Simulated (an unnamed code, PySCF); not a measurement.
Breaking a bond: SiH, doublet.

- NEVPT4(SD) = unnamed code with FIC NEVPT4(SD) on CASSCF(5,5)/aug-cc-pVTZ, frozen core
- UHF/3-21G = PySCF with unrestricted Hartree-Fock/3-21G
- MRCISD+Q = FIC MRCISD+Q on CASSCF(5,5)/aug-cc-pVTZ, frozen core run with the unnamed code

Total energies in hartree (comparable only within one method and basis):

| R / Å | NEVPT4(SD) | UHF/3-21G | MRCISD+Q |
|---|---|---|---|
| 1.01 | -289.36671 | -287.71860 | -289.37097 |
| 1.11 | -289.44901 | -287.80396 | -289.45316 |
| 1.18 | -289.48640 | -287.84330 | -289.49047 |
| 1.25 | -289.51188 | -287.87045 | -289.51590 |
| 1.29 | -289.52229 | -287.88167 | -289.52629 |
| 1.36 | -289.53488 | -287.89540 | -289.53884 |
| 1.39 | -289.53848 | -287.89938 | -289.54242 |
| 1.43 | -289.54190 | -287.90325 | -289.54582 |
| 1.46 | -289.54358 | -287.90520 | -289.54747 |
| 1.53 | -289.54507 | -287.90717 | -289.54891 |
| 1.62 | -289.54321 | -287.90571 | -289.54696 |
| 1.70 | -289.53910 | -287.90180 | -289.54278 |
| 1.80 | -289.53192 | -287.89469 | -289.53550 |
| 1.91 | -289.52253 | -287.88523 | -289.52600 |
| 2.07 | -289.50785 | -287.87138 | -289.51118 |
| 2.26 | -289.49087 | -287.85966 | -289.49404 |
| 2.53 | -289.47009 | -287.85037 | -289.47307 |
| 2.82 | -289.45367 | -287.84550 | -289.45647 |
| 3.11 | -289.44329 | -287.84314 | -289.44595 |
| 3.52 | -289.43619 | -287.84167 | -289.43872 |
| 4.11 | -289.43306 | -287.84095 | -289.43551 |
| 4.84 | -289.43223 | -287.84069 | -289.43466 |

The unrestricted determinant behind UHF/3-21G is spin-contaminated at 2.07 to 4.84 Å (<S²> up to 1.7, against 0.75 for a pure doublet).
